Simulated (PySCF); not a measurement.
Zn(Cl)(GeH3) (ClGeH3Zn), SMILES [Zn]([Cl])[GeH3]. Geometry: B3LYP-D3(BJ)/def2-SVP. The structure was generated by enumeration; whether it is a known compound was not checked.

Computed equilibrium geometry at B3LYP-D3(BJ)/def2-SVP (PySCF confirms it by a frequency run) as Cartesian coordinates in Å, and its point group:
point group C3v.
```xyz
6

Zn     0.0000     0.0000    -0.5974
Cl     0.0000     0.0000    -2.7301
Ge     0.0000     0.0000     1.7900
H      1.2465     0.7197     2.3506
H     -1.2465     0.7197     2.3506
H      0.0000    -1.4394     2.3506
```
